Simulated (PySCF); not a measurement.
Gas-phase reaction: 4 Sb(CH3)3 + 2 C3H6 (propylene) → Sb4 + 6 C3H8

Energies from PySCF, thermal terms from the rigid-rotor harmonic-oscillator model, ideal gas at 1 bar. † marks an energy on the PBE0/def2-TZVP geometry and frequencies; other levels use their own. MP2 and CCSD(T) freeze the core. All species are closed-shell singlets. Sb: scalar-relativistic def2 core potential, no spin-orbit coupling. MP2 isn't extrapolated to the basis-set limit; its ΔH°(298 K) is -759.5 kJ in def2-SVP and -611.5 kJ in def2-TZVPP. CCSD(T) isn't extrapolated to the basis-set limit. The harmonic model lacks anharmonicity and excited electronic states, which grow with temperature; levels with a mode under 35 cm⁻¹ are left out. Internal rotation in C3H6 (propylene), C3H8 is treated as a harmonic vibration of one conformer, which makes the entropy rough. Soft modes under 120 cm⁻¹ make the harmonic entropy rough for Sb(CH3)3.

| level | ΔE electronic, kJ | ΔH°(298 K), kJ | ΔS°(298 K), J/K | ΔG°(1800 K), kJ |
|---|---|---|---|---|
| CCSD(T)/def2-SVP† | -773 | -709 | 10 | -591 |
| HF/def2-TZVP† | -620 | -556 | 10 | -438 |
| M06-2X/def2-TZVP† | -578 | -514 | 10 | -396 |
| MP2/def2-SVP† | -824 | -760 | 10 | -641 |
| PBE/def2-SVP | -735 | -671 | -3 | -528 |
| PBE0/def2-SVP† | -775 | -711 | 10 | -592 |
| PBE0/def2-TZVP | -674 | -610 | 10 | -492 |
| ωB97M-V/def2-TZVP† | -580 | -516 | 10 | -398 |
| ωB97X-V/def2-TZVP† | -590 | -526 | 10 | -407 |
ΔH° is lowest at MP2/def2-SVP† and highest at M06-2X/def2-TZVP†. No reference value is set beside these.
